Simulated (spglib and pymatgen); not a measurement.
Space group Pbam (No. 55); a = 5.469 Å, b = 10.665 Å, c = 4.214 Å, α = β = γ = 90.00°

| atom | site | symmetry | x | y | z |
|---|---|---|---|---|---|
| Mg | 2c | ..2/m | 0.0000 | 0.5000 | 0.0000 |
| Mg | 4h | ..m | 0.3329 | 0.3633 | 0.5000 |
| Pd | 4h | ..m | 0.3201 | 0.1123 | 0.5000 |
| Pd | 4g | ..m | 0.0998 | 0.2560 | 0.0000 |
| Pd | 2a | ..2/m | 0.0000 | 0.0000 | 0.0000 |

**Question.** List the strongest reflections for Mo Kα radiation (λ = 0.71073 Å).

**Answer.** Simulated powder pattern, Mo Kα, λ = 0.71073 Å (kinematic, ideal powder, no thermal factors, no anomalous dispersion; the 30 strongest lines at most, above 1 %, up to 2θ = 45°):

```json
[
 {"2θ (°)": "10.68", "I/Imax (%)": "21", "hkl": "(120)"},
 {"2θ (°)": "12.34", "I/Imax (%)": "9.1", "hkl": "(021)"},
 {"2θ (°)": "12.81", "I/Imax (%)": "23", "hkl": "(111)"},
 {"2θ (°)": "13.69", "I/Imax (%)": "9.8", "hkl": "(130)"},
 {"2θ (°)": "14.43", "I/Imax (%)": "26", "hkl": "(121)"},
 {"2θ (°)": "17.83", "I/Imax (%)": "39", "hkl": "(201)"},
 {"2θ (°)": "18.15", "I/Imax (%)": "100", "hkl": "(041)"},
 {"2θ (°)": "18.24", "I/Imax (%)": "66", "hkl": "(211)"},
 {"2θ (°)": "18.87", "I/Imax (%)": "34", "hkl": "(230)"},
 {"2θ (°)": "19.42", "I/Imax (%)": "47", "hkl": "(002)+(221)"},
 {"2θ (°)": "21.46", "I/Imax (%)": "22", "hkl": "(240)"},
 {"2θ (°)": "22.22", "I/Imax (%)": "6.0", "hkl": "(122)"},
 {"2θ (°)": "22.81", "I/Imax (%)": "6.5", "hkl": "(310)+(151)"},
 {"2θ (°)": "24.40", "I/Imax (%)": "11", "hkl": "(250)"},
 {"2θ (°)": "27.21", "I/Imax (%)": "23", "hkl": "(232)"},
 {"2θ (°)": "29.10", "I/Imax (%)": "17", "hkl": "(242)"},
 {"2θ (°)": "30.92", "I/Imax (%)": "8.4", "hkl": "(080)"},
 {"2θ (°)": "31.32", "I/Imax (%)": "7.6", "hkl": "(351)"},
 {"2θ (°)": "31.37", "I/Imax (%)": "9.7", "hkl": "(252)"},
 {"2θ (°)": "32.52", "I/Imax (%)": "13", "hkl": "(271)"},
 {"2θ (°)": "32.67", "I/Imax (%)": "8.8", "hkl": "(421)"},
 {"2θ (°)": "33.05", "I/Imax (%)": "5.8", "hkl": "(203)"},
 {"2θ (°)": "33.23", "I/Imax (%)": "16", "hkl": "(043)"},
 {"2θ (°)": "33.28", "I/Imax (%)": "10", "hkl": "(213)"},
 {"2θ (°)": "33.83", "I/Imax (%)": "9.0", "hkl": "(431)"},
 {"2θ (°)": "35.92", "I/Imax (%)": "7.2", "hkl": "(281)"},
 {"2θ (°)": "36.78", "I/Imax (%)": "9.7", "hkl": "(082)+(371)"},
 {"2θ (°)": "39.43", "I/Imax (%)": "6.7", "hkl": "(004)+(511)"},
 {"2θ (°)": "43.16", "I/Imax (%)": "5.7", "hkl": "(273)+(292)"},
 {"2θ (°)": "43.28", "I/Imax (%)": "6.8", "hkl": "(462)+(423)"}
]
```

The structure is the DFT-relaxed one (GGA, GGA+U or r2SCAN) of Materials Project entry mp-1210703. By spglib and pymatgen, symprec 0.01 Å.
